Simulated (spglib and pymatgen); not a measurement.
**Nd2Si3Rh structure problem**

Space group P6₃/mmc (No. 194); a = b = 8.187 Å, c = 8.429 Å, α = β = 90.00°, γ = 120.00°

| atom | site | symmetry | x | y | z |
|---|---|---|---|---|---|
| Nd | 6h | mm2 | 0.5012 | 0.0025 | 0.2500 |
| Nd | 2b | -6m2 | 0.0000 | 0.0000 | 0.2500 |
| Si | 12k | .m. | 0.1672 | 0.3344 | 0.0000 |
| Rh | 4f | 3m. | 0.3333 | 0.6667 | 0.0040 |

**Question.** Compute the powder pattern for Cu Kα1 radiation (λ = 1.54056 Å).

**Answer.** Simulated powder pattern, Cu Kα1, λ = 1.54056 Å (kinematic, ideal powder, no thermal factors, no anomalous dispersion; the 30 strongest lines at most, above 1 %, up to 2θ = 90°):

```json
[
 {"2θ (°)": "12.47", "I/Imax (%)": "5.0", "hkl": "(1 0 -1 0)"},
 {"2θ (°)": "21.06", "I/Imax (%)": "2.6", "hkl": "(0002)"},
 {"2θ (°)": "21.69", "I/Imax (%)": "5.8", "hkl": "(1 1 -2 0)"},
 {"2θ (°)": "24.55", "I/Imax (%)": "2.2", "hkl": "(1 0 -1 2)"},
 {"2θ (°)": "25.10", "I/Imax (%)": "24", "hkl": "(2 0 -2 0)"},
 {"2θ (°)": "30.42", "I/Imax (%)": "5.1", "hkl": "(1 1 -2 2)"},
 {"2θ (°)": "32.99", "I/Imax (%)": "100", "hkl": "(2 0 -2 2)"},
 {"2θ (°)": "38.04", "I/Imax (%)": "1.4", "hkl": "(3 0 -3 0)"},
 {"2θ (°)": "39.83", "I/Imax (%)": "1.2", "hkl": "(2 1 -3 2)"},
 {"2θ (°)": "42.88", "I/Imax (%)": "12", "hkl": "(0004)"},
 {"2θ (°)": "43.88", "I/Imax (%)": "1.8", "hkl": "(3 0 -3 2)"},
 {"2θ (°)": "44.21", "I/Imax (%)": "34", "hkl": "(2 2 -4 0)"},
 {"2θ (°)": "48.55", "I/Imax (%)": "1.3", "hkl": "(1 1 -2 4)"},
 {"2θ (°)": "49.46", "I/Imax (%)": "2.1", "hkl": "(2 2 -4 2)"},
 {"2θ (°)": "50.33", "I/Imax (%)": "7.6", "hkl": "(2 0 -2 4)"},
 {"2θ (°)": "51.51", "I/Imax (%)": "3.5", "hkl": "(4 0 -4 0)"},
 {"2θ (°)": "56.25", "I/Imax (%)": "21", "hkl": "(4 0 -4 2)"},
 {"2θ (°)": "63.29", "I/Imax (%)": "23", "hkl": "(2 2 -4 4)"},
 {"2θ (°)": "64.05", "I/Imax (%)": "1.1", "hkl": "(4 1 -5 2)"},
 {"2θ (°)": "69.20", "I/Imax (%)": "2.9", "hkl": "(4 0 -4 4)"},
 {"2θ (°)": "70.18", "I/Imax (%)": "2.8", "hkl": "(4 2 -6 0)"},
 {"2θ (°)": "72.28", "I/Imax (%)": "9.9", "hkl": "(2 0 -2 6)"},
 {"2θ (°)": "74.20", "I/Imax (%)": "19", "hkl": "(4 2 -6 2)"},
 {"2θ (°)": "81.36", "I/Imax (%)": "5.7", "hkl": "(6 0 -6 0)"},
 {"2θ (°)": "85.88", "I/Imax (%)": "3.4", "hkl": "(4 2 -6 4)"},
 {"2θ (°)": "88.79", "I/Imax (%)": "6.1", "hkl": "(4 0 -4 6)"}
]
```

Structure: Materials Project mp-864665, relaxed with DFT. Worked out with spglib and pymatgen to 0.01 Å.
